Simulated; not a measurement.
Input and output of a self-consistent single point for MgSe (I4mm, 2 atoms in the cell) (unnamed code)

Computed with PBE, PAW files (plane waves; the unnamed code).

Input:

Input for the unnamed code:
```yaml
crystal:
  lattice:
    - [0.000000, 2.743650, 2.743650]
    - [2.743650, 0.000000, 2.743650]
    - [2.743650, 2.743650, 0.000000]
  atoms:
    - { symbol: Mg, position: [0.009112, 0.009112, -0.009112] }
    - { symbol: Se, position: [0.500000, 0.500000, 0.500000] }
basis:
  ecutwfc: 420.0 eV
kpoints:
  mp_grid: { grid: [8, 8, 8] }
hamiltonian:
  xc: pbe
  pseudopotentials: { paw: { folder: ./paw }, kind: paw }
scf:
  occupations: { method: fermi_dirac, width: 0.02 eV }
output:
  forces: true
  eigenvalues: true
  stress: true
```

Log, with long lists cut:

```
WARN dft: RAYON_NUM_THREADS=1 ignored (pool sized by the plan → 1); use --threads N
Pseudopotentials: kind: paw
Pseudopotential: Mg, paw, valence charge 10
Pseudopotential: Se, paw, valence charge 16
Crystal: 2 atoms, lattice volume = 41.306 Å³
Basis set: ecut = 420 eV, 869 PW (Γ), exchange–correlation on 54×54×54 points (8 copies of the dense FFT grid, shifted against one another)
Bands: 17, of which v1, the nominal top of the filled ones, is band 13 counted from 1 (12 counted from 0)
Symmetry: 8 space group operations
Space group: I4mm (ITA 107), of the structure as read, at distance tolerance 3.5e-5 Å
k-points: 59 of 512 (time reversal used)
Initial density: superposition of atomic densities (chi_scale 0.1, normalization cell, long waves kept (reshape's long-wave potential 0.00 eV rms))
Initial wavefunctions: pseudopotential atomic-orbital guess
Eigensolver: davidson
Functional: x = pbe(κ = 0.804, μ = 0.2195149727645171), c = pbe(β = 0.06672455060314922)
SCF iter   1: F=—  HF=-7395.478667 eV  |F-HF|=—  |Δ(HF+E_count)|=         —  Δρ=4.56e-2  dr2=5.04e-1  ethr=3.10e-3  ⟨swp⟩=6.0  Hψ=5112  notcnv=0
all-band conjugate gradients solve this SCF's bands
preconditioner: auto → none
SCF iter   2: F=—  HF=-7395.352204 eV  |F-HF|=—  |Δ(HF+E_count)|=   1.26e-1  Δρ=1.77e-2  dr2=7.28e-2  ethr=1.94e-3  ⟨swp⟩=2.3  Hψ=2133  notcnv=0
SCF iter   3: F=—  HF=-7395.365338 eV  |F-HF|=—  |Δ(HF+E_count)|=   1.31e-2  Δρ=4.81e-3  dr2=5.54e-3  ethr=2.80e-4  ⟨swp⟩=3.0  Hψ=1952  notcnv=0
SCF iter   4: F=—  HF=-7395.367614 eV  |F-HF|=—  |Δ(HF+E_count)|=   2.28e-3  Δρ=7.42e-4  dr2=2.13e-4  ethr=2.13e-5  ⟨swp⟩=2.2  Hψ=1960  notcnv=0
SCF iter   5: F=—  HF=-7395.367760 eV  |F-HF|=—  |Δ(HF+E_count)|=   1.46e-4  Δρ=1.83e-4  dr2=5.14e-6  ethr=8.20e-7  ⟨swp⟩=2.1  Hψ=1960  notcnv=0
SCF iter   6: F=—  HF=-7395.367770 eV  |F-HF|=—  |Δ(HF+E_count)|=   9.88e-6  Δρ=2.81e-5  dr2=2.97e-7  ethr=1.98e-8  ⟨swp⟩=2.0  Hψ=1239  notcnv=0
SCF iter   7: F=-7395.367770 eV  HF=-7395.367770 eV  |F-HF|=3.65e-10  |Δ(HF+E_count)|=   1.24e-7  Δρ=3.62e-6  dr2=5.17e-9  ethr=3.85e-10  ⟨swp⟩=5.4  Hψ=4845  notcnv=0
SCF 1 converged in 7 iterations: F = -7395.367770 eV  dr2 = 5.17e-9
SCF converged after 7 iterations
Free energy (F): -7395.367770 eV
Harris-Foulkes:  -7395.367770 eV  (|F-HF|=3.65e-10)
Internal energy: -7395.367770 eV  (E = F + TS)
E sigma→0 (E₀):  -7395.367770 eV
Fermi energy:    8.135624 eV
--- Per-component energies (eV) ---
  E_band       = -713.861015
  E_kinetic    = 183.005398
  E_local      = -4172.278334  (includes V_loc(G=0)·N_el)
  E_nonlocal   = -159.894706
  E_hartree    = 1897.340476
  E_xc         = -113.028233
  E_vxc        = -126.479585  (∫ρ·V_xc dr)
  E_paw        = -2431.654894  (= ΣΔE_a)
  E_vpaw       = -232.896067  (= ΣTr[D̂ρ^β])
  E_aug_tail   = -0.000549  (compensation charges beyond the density's cutoff)
  E_ewald      = -2598.856928
  E_smearing   = -0.000000  (= −TS)
  E_closure    = 0.000000  (closes the sum)
  Σ components = -7395.367770   (vs F -7395.367770, Δ=0.00e0)
--- Forces (eV/Å), atoms counted from 1 ---
  atom   1  Mg     0.00000000     0.00000000    -0.11104182
  atom   2  Se     0.00000000     0.00000000     0.11100015
  max |Σ_I F_I| component: 4.17e-5 eV/Å
--- Stress (GPa, compression-positive) ---
        0.693566       0.000000       0.000000
        0.000000       0.693566       0.000000
        0.000000       0.000000       0.923983
  P = ⅓ Tr σ = 0.7704 GPa (7.704 kbar)
  The stress holds the Pulay correction. Without it, at fixed plane waves, as pw.x and ABINIT print it: P = 0.7617 GPa
--- Band table (eV; the first three rows and the last of 59) ---
  k-point 0: bands = ["-68.1288", "-38.9484", "-38.9483", "-38.9426", "-38.9425", "-38.9425", "-34.8816", "-34.8816", "-34.8816", "-5.5972", "7.2354", "7.2396", "7.2396", "9.7138", "14.6707", "14.6707", "14.6752"]
  k-point 1: bands = ["-68.1288", "-38.9484", "-38.9483", "-38.9425", "-38.9425", "-38.9425", "-34.8821", "-34.8816", "-34.8816", "-5.4685", "6.0364", "7.1405", "7.1432", "10.6848", "14.3386", "14.8849", "14.8897"]
  k-point 2: bands = ["-68.1287", "-38.9484", "-38.9484", "-38.9425", "-38.9424", "-38.9423", "-34.8832", "-34.8817", "-34.8817", "-5.1247", "4.2824", "6.9312", "6.9338", "11.3034", "14.3026", "14.3058", "14.9062"]
  k-point 58: bands = ["-68.1286", "-38.9485", "-38.9481", "-38.9427", "-38.9419", "-38.9419", "-34.8844", "-34.8828", "-34.8828", "-4.2182", "3.0908", "5.5066", "5.5066", "9.0310", "11.2658", "18.7891", "19.2619"]
```

The run converged in 7 iterations.

The starting cell has typed, rounded lattice constants, without a prior relaxation at this level. Its lattice was rescaled by up to half a per cent. One atom was moved a little off its site on purpose. The unnamed code's pressure includes its estimate of the finite-basis (Pulay) stress.
